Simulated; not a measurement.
Consider MoSi2N4/MoSi2N4 (MoSi2N4 type bilayer).

The cell holds 14 atoms: 2 Mo, 8 N and 4 Si. Cell: a = 2.893 Å, b = 2.893 Å, c = 57.900 Å, α = 90.0°, β = 90.0°, γ = 120.0°. Regions: layer 1 (MoSi2N4), 7 atoms (1 Mo, 4 N and 2 Si); layer 2 (MoSi2N4), 7 atoms (1 Mo, 4 N and 2 Si). Vacuum lies along c.

```xyz
14
Lattice="2.8930 0.0000 0.0000 -1.4465 2.5054 0.0000 0.0000 0.0000 57.9000" Properties=species:S:1:pos:R:3
Mo    0.0000    0.0000   23.7806
N     0.0000    1.6703   25.0235
N     0.0000    1.6703   22.5372
Si    0.0000    1.6703   26.7627
Si    0.0000    1.6703   20.7973
N     1.4465    0.8351   27.2715
N     1.4465    0.8351   20.2862
Mo    0.0000    1.6703   34.1194
N     0.0000    0.0000   35.3628
N     0.0000    0.0000   32.8765
Si    0.0000    0.0000   37.1027
Si    0.0000    0.0000   31.1373
N     1.4465    0.8351   37.6138
N     1.4465    0.8351   30.6285
```

The structure was relaxed with PBE-D3(BJ). In the band run's own cell and settings the largest force is 0.13 eV/Å. The runs that relaxed it are not among those shown.

Gaps computed with an electronic-structure code without a self-energy: PBE 1.75 eV, PBE+SOC 1.75 eV and HSE06 2.31 eV.

Question: Estimate the G0W0@PBE gap with 6×6×1 mesh, 388 empty bands, screening to 55 eV, PAW set soft_1 files.

About 2.52 eV: on its mesh the run moves the gap from 1.75 eV by +0.78 eV. Among the scalar-relativistic levels given, HSE06 is nearest (−0.21 eV). Bands and cutoff are finite, so the gap is not at the basis limit. The miss can reach some tenths of an eV and take either sign; the mesh is an error of its own. The mesh in the plane is coarse for a sheet; gap and any exciton binding can still move on denser ones. The many-body steps are scalar-relativistic: spin-orbit coupling is not in them.

Wall times in the study that this comes from, which may hold more runs than are used here (Si2MoN4, 14 atoms, cutoff 420 eV), all on 8 threads of Arm Neoverse V2, shared host:

| run | level | k-mesh | empty bands | screening cutoff | frequencies | wall time |
| --- | --- | --- | --- | --- | --- | --- |
| SCF and bands | PBE | 9×9×1 | – | – | – | 7.2 s |
| G0W0 | PBE | 6×6×1 | 388 | 55 eV | contour deformation | 2 min |
| SCF and bands | HSE06 | 6×6×1 | – | – | – | 66 s |
| SCF and bands | PBE, spin-orbit | 9×9×1 | – | – | – | 35 s |

[Paths, hosts, dates, memory and timing lines, banners, echoed tables and standing remarks are left out of the program output.]

[Logs are printed without paths, hosts, clocks, repeated set-up lines and the standing remarks that a program may print on its own settings, such as how far it seeks lower states.]

[Runs of the session that timed out or met a known fault of the program may be left out.]

[Cells called generated may have been cut or substituted from an entry of the Crystallography Open Database or the Materials Project.]

[Hosts, paths, dates, database ids (printed as entryN), source tags and the programs' standing remarks are cut or masked in the printed files.]
